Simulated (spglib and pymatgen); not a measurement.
Total pair distribution g(r) of the ideal crystal, all pairs weighted alike, broadened by a Gaussian of σ = 0.08 Å:

```
r (Å) | g(r)
      2.3 |  0.00
      2.4 |  0.01
      2.5 | ### 0.39
      2.6 | ################### 2.63
      2.7 | ############################## 4.11
      2.8 | ############## 1.98
      2.9 | #### 0.51
      3.0 |  0.05
      3.1 |  0.01
      3.2 | # 0.10
      3.3 | ### 0.45
      3.4 | ### 0.41
      3.5 | # 0.11
      3.6 | ### 0.44
      3.7 | ############## 1.87
      3.8 | ###################### 3.06
      3.9 | ################## 2.45
      4.0 | ############ 1.70
      4.1 | ########### 1.55
      4.2 | ############# 1.80
      4.3 | ############### 2.01
      4.4 | ########## 1.39
      4.5 | ### 0.40
      4.6 | # 0.10
      4.7 | ### 0.44
      4.8 | ###### 0.79
      4.9 | ##### 0.67
      5.0 | ##### 0.62
      5.1 | ### 0.44
      5.2 | #### 0.55
      5.3 | ###### 0.86
      5.4 | ##### 0.67
      5.5 | #### 0.57
      5.6 | ###### 0.79
      5.7 | ####### 0.89
      5.8 | #### 0.53
      5.9 | ## 0.32
      6.0 | ##### 0.68
```

Which structure gives this pair distribution?
(A) Pt3W, I4/mmm (No. 139), a = b = 3.8958 Å, c = 8.0367 Å, α = β = γ = 90.00°
(B) PtI4, Pbca (No. 61), a = 6.9337 Å, b = 13.3951 Å, c = 15.9144 Å, α = β = γ = 90.00°
(C) Ge2Pt3, Pnma (No. 62), a = 12.2993 Å, b = 7.5853 Å, c = 6.9124 Å, α = β = γ = 90.00°
(D) CuI, Pc (No. 7), a = 4.2860 Å, b = 8.5775 Å, c = 7.4248 Å, α = γ = 90.00°, β = 125.22°

B, PtI4, Pbca (No. 61), a = 6.9337 Å, b = 13.3951 Å, c = 15.9144 Å, α = β = γ = 90.00°

Other candidates: CuI, DFT-relaxed, Materials Project mp-673245; Pt3W, DFT-relaxed, Materials Project mp-862798; Ge2Pt3, DFT-relaxed, Materials Project mp-21673.

The structure is the DFT-relaxed one (GGA, GGA+U or r2SCAN) of Materials Project entry mp-669496. (spglib and pymatgen; tolerance 0.01 Å.)
